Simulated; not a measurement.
**Worked example: self-consistent single point of CdF₂ (P1, 6 atoms in the cell) in the unnamed code**

Computed with PBE (plane waves, PAW; the unnamed code).

The input file:

Input for the unnamed code:
```yaml
# CdF2
crystal:
  lattice:
    - [2.734684, 0.000000, 0.000000]
    - [-1.367342, 2.368306, 0.000000]
    - [0.000000, 0.000000, 10.636806]
  atoms:
    - { symbol: Cd, position: [0.291713, 0.665808, 0.253284] }
    - { symbol: Cd, position: [0.647792, 0.306332, 0.753401] }
    - { symbol: F, position: [0.355063, 0.664721, 0.625617] }
    - { symbol: F, position: [0.663497, 0.305504, 0.138047] }
    - { symbol: F, position: [0.658729, 0.346048, 0.367331] }
    - { symbol: F, position: [0.383205, 0.711588, 0.862320] }
kpoints:
  mp_grid:
    grid: [11, 11, 3]
hamiltonian:
  xc: pbe
  pseudopotentials:
    kind: paw
scf:
  occupations:
    method: fermi_dirac
    width: 0.01 Ry
output:
  forces: true
  eigenvalues: true
  stress: true
```

Output, abridged:

```
WARN basis.ecutwfc = 420 eV, the default
WARN dft: RAYON_NUM_THREADS=1 ignored (pool sized by the plan → 1); use --threads N
Pseudopotentials: kind: paw
Pseudopotential: Cd, paw, valence charge 20
Pseudopotential: F, paw, valence charge 7
Crystal: 6 atoms, lattice volume = 68.890 Å³
Basis set: ecut = 420 eV, 1361 PW (Γ), exchange–correlation on 40×40×144 points (8 copies of the dense FFT grid, shifted against one another)
Bands: 41, of which v1, the nominal top of the filled ones, is band 34 counted from 1 (33 counted from 0)
Symmetry: 1 space group operations
Space group: P1 (ITA 1), of the structure as read, at distance tolerance 4.1e-5 Å
k-points: 182 of 363 (time reversal used)
Initial density: superposition of atomic densities (neutral atoms: chi_scale 0, normalization atom), corrected by the library's trained network
Initial wavefunctions: pseudopotential atomic-orbital guess
Eigensolver: davidson
Functional: x = pbe(κ = 0.804, μ = 0.2195149727645171), c = pbe(β = 0.06672455060314922)
SCF iter   1: F=—  HF=-19735.628598 eV  |F-HF|=—  |Δ(HF+E_count)|=         —  Δρ=7.50e-3  dr2=3.10e-2  ethr=1.77e-3  ⟨swp⟩=6.7  Hψ=31660  notcnv=0  defer=95
all-band conjugate gradients solve this SCF's bands
preconditioner: auto → Resta (q_TF=auto, 2.722 Å⁻¹)
SCF iter   2: F=—  HF=-19735.622664 eV  |F-HF|=—  |Δ(HF+E_count)|=   5.93e-3  Δρ=2.86e-3  dr2=6.80e-3  ethr=4.56e-5  ⟨swp⟩=2.0  Hψ=13575  notcnv=0  defer=99
SCF iter   3: F=—  HF=-19735.620961 eV  |F-HF|=—  |Δ(HF+E_count)|=   1.70e-3  Δρ=1.26e-3  dr2=2.08e-3  ethr=1.00e-5  ⟨swp⟩=2.5  Hψ=9560  notcnv=0  defer=99
SCF iter   4: F=—  HF=-19735.620286 eV  |F-HF|=—  |Δ(HF+E_count)|=   6.75e-4  Δρ=3.88e-4  dr2=2.82e-4  ethr=3.07e-6  ⟨swp⟩=2.0  Hψ=9796  notcnv=0  defer=99
SCF iter   5: F=—  HF=-19735.620209 eV  |F-HF|=—  |Δ(HF+E_count)|=   7.73e-5  Δρ=2.29e-4  dr2=7.03e-5  ethr=4.15e-7  ⟨swp⟩=2.1  Hψ=10272  notcnv=0  defer=99
SCF iter   6: F=—  HF=-19735.620327 eV  |F-HF|=—  |Δ(HF+E_count)|=   1.18e-4  Δρ=1.94e-4  dr2=2.26e-5  ethr=1.03e-7  ⟨swp⟩=2.0  Hψ=11308  notcnv=0  defer=111
SCF iter   7: F=—  HF=-19735.620320 eV  |F-HF|=—  |Δ(HF+E_count)|=   6.48e-6  Δρ=5.61e-5  dr2=2.50e-6  ethr=3.32e-8  ⟨swp⟩=2.0  Hψ=11266  notcnv=0  defer=122
SCF iter   8: F=—  HF=-19735.620320 eV  |F-HF|=—  |Δ(HF+E_count)|=   3.46e-7  Δρ=1.36e-5  dr2=1.94e-7  ethr=3.67e-9  ⟨swp⟩=2.1  Hψ=10440  notcnv=0  defer=131
SCF iter   9: F=-19735.620320 eV  HF=-19735.620320 eV  |F-HF|=3.45e-8  |Δ(HF+E_count)|=   3.38e-8  Δρ=1.09e-5  dr2=5.50e-8  ethr=1.47e-10  ⟨swp⟩=11.7  Hψ=34645  notcnv=0
SCF 1 converged in 9 iterations: F = -19735.620320 eV  dr2 = 5.50e-8
SCF converged after 9 iterations
Free energy (F): -19735.620320 eV
Harris-Foulkes:  -19735.620320 eV  (|F-HF|=3.45e-8)
Internal energy: -19735.620315 eV  (E = F + TS)
E sigma→0 (E₀):  -19735.620318 eV
Entropy (-TS):   -0.000005 eV (-0.001 meV/atom)
Fermi energy:    10.535115 eV
--- Per-component energies (eV) ---
  E_band       = -907.819208
  E_kinetic    = 1870.972441
  E_local      = -11180.260711  (includes V_loc(G=0)·N_el)
  E_nonlocal   = 374.396709
  E_hartree    = 5124.497854
  E_xc         = -680.038601
  E_vxc        = -862.982163  (∫ρ·V_xc dr)
  E_paw        = -8979.524602  (= ΣΔE_a)
  E_vpaw       = -1358.957341  (= ΣTr[D̂ρ^β])
  E_aug_tail   = 0.008263  (compensation charges beyond the density's cutoff)
  E_ewald      = -6265.671668
  E_smearing   = -0.000005  (= −TS)
  E_closure    = -0.000000  (closes the sum)
  Σ components = -19735.620320   (vs F -19735.620320, Δ=0.00e0)
--- Forces (eV/Å), atoms counted from 1 ---
  atom   1  Cd     2.41971167     0.07602316     0.27896569
  atom   2  Cd     1.02033422     3.59604825    -4.92493533
  atom   3  F     -0.42177712    -0.55519293    -3.05575118
  atom   4  F     -1.33272817     0.34513389    -6.26455973
  atom   5  F     -1.08387909    -0.42013706     5.95975188
  atom   6  F     -0.60166724    -3.04186320     8.00642280
  max |Σ_I F_I| component: 1.06e-4 eV/Å
--- Stress (GPa, compression-positive) ---
       80.883830       1.996981       0.426034
        1.996982      99.381064      -8.568225
        0.426034      -8.568225      66.800545
  P = ⅓ Tr σ = 82.3551 GPa (823.551 kbar)
  The stress holds the Pulay correction. Without it, at fixed plane waves, as pw.x and ABINIT print it: P = 81.6505 GPa
--- Band table (eV; the first three rows and the last of 182) ---
  k-point 0: bands = ["-91.0355", "-90.7064", "-52.2578", "-52.1977", "-52.0060", "-51.9286", "-51.8759", "-51.6897", "-14.9100", "-14.3631", "-13.4680", "-12.9462", "0.0264", "0.3078", "0.8794", "0.9791", "1.2398", "1.3525", "2.1516", "2.2609", [...]
  k-point 1: bands = ["-91.0355", "-90.7064", "-52.2578", "-52.1977", "-52.0060", "-51.9286", "-51.8759", "-51.6897", "-14.9099", "-14.3635", "-13.4673", "-12.9466", "0.0377", "0.2946", "0.8795", "0.9792", "1.2399", "1.3526", "2.1517", "2.2611", [...]
  k-point 2: bands = ["-91.0341", "-90.7050", "-52.2632", "-52.2099", "-52.0040", "-51.9366", "-51.8855", "-51.6876", "-14.8677", "-14.3041", "-13.4557", "-12.9183", "0.1710", "0.4484", "0.8302", "1.1143", "1.2089", "1.4483", "2.0743", "2.1839", [...]
  k-point 181: bands = ["-91.0194", "-90.6900", "-52.4111", "-52.2453", "-52.0504", "-51.9836", "-51.9627", "-51.6643", "-14.4201", "-13.6456", "-13.3351", "-12.5212", "0.0705", "0.4958", "0.7239", "1.3095", "1.5662", "2.2366", "2.3102", "2.3906", [...]
```

The run converged in 9 iterations.

The starting cell was generated: these elements placed on a structure prototype, without a prior relaxation; it need not be a known phase or ordering of this composition. Its atoms were displaced at random. With a pressure of about 82 GPa the cell is away from its equilibrium volume at this level. Forces in this geometry exceed 1 eV/Å. The unnamed code's pressure includes its estimate of the finite-basis (Pulay) stress. Without the estimate this run gives 81.65 GPa.

Cost on one core of a shared machine: roughly 40 s.
